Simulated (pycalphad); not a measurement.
**Freezing of Mg-Al-Li alloys with rising Al**

CALPHAD calculation (pycalphad, COST 507 light-alloy database (1999)), 1 atm. The data set is of 1999 and partly superseded. Phase fractions are per mole of atoms.

Scheil-Gulliver runs (no diffusion in the solid, steps of 2 K) beside full equilibrium.

| alloy | liquidus (K) | Scheil, half solid (K) | Scheil, 80 % solid (K) | Scheil, invariant end (K) | liquid left at that end | equilibrium solidus (K) |
|---|---|---|---|---|---|---|
| Mg-7.485Al-0.4326Li (wt.%) | 882 | 856 | 786 | 651 | 0.03 | 779 |
| Mg-14.86Al-0.4294Li (wt.%) | 842 | 781 | 691 | 651 | 0.05 | 693 |
| Mg-19.72Al-0.4273Li (wt.%) | 812 | 723 | 687 | 651 | 0.06 | 689 |
